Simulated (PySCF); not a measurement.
C₅H₂O₅. Atoms are numbered in the order given.

```xyz
12

O      2.4691    -0.3319     0.0000
C      1.2868    -0.0840     0.0000
C      0.2206    -1.0973     0.0000
O      0.4941    -2.4044     0.0000
C     -1.0262    -0.5416     0.0000
O     -2.2031    -1.1564     0.0000
C     -0.9382     0.9458     0.0000
O     -1.8426     1.7348     0.0000
C      0.5724     1.2751     0.0000
O      1.0717     2.3611     0.0000
H      1.4621    -2.4982     0.0000
H     -2.0679    -2.1152     0.0000
```
Charge 0, spin multiplicity 1.

The structure is a stationary point at ωB97X-D3(BJ)/def2-SVP. The values are those of a single conformer.

Method: HF/def2-SVP in PySCF.

ESP charges are fitted to the potential on shells at 1.4 to 2.0 van der Waals radii. Atomic charges (e):

```tsv
atom	ESP fit	Mulliken
O1	-0.49	-0.32
C2	0.53	0.28
C3	-0.05	0.11
O4	-0.53	-0.35
C5	0.20	0.16
O6	-0.55	-0.31
C7	0.47	0.26
O8	-0.43	-0.27
C9	0.26	0.21
O10	-0.37	-0.23
H11	0.47	0.24
H12	0.49	0.23
```

Q: Give the Mayer and Wiberg (Löwdin basis) orders of the bonds. (The exact figures need the calculation; the answer reports its results.)

A: 
| bond | Mayer | Wiberg |
|---|---|---|
| O1–C2 | 2.06 | 2.23 |
| C2–C3 | 0.90 | 1.08 |
| C3–O4 | 1.15 | 1.30 |
| C3–C5 | 1.46 | 1.61 |
| C5–O6 | 1.20 | 1.33 |
| C5–C7 | 0.90 | 1.05 |
| C7–O8 | 2.13 | 2.29 |
| C2–C9 | 0.82 | 0.97 |
| C7–C9 | 0.86 | 0.96 |
| C9–O10 | 2.17 | 2.36 |
| O4–H11 | 0.93 | 1.07 |
| O6–H12 | 0.94 | 1.08 |
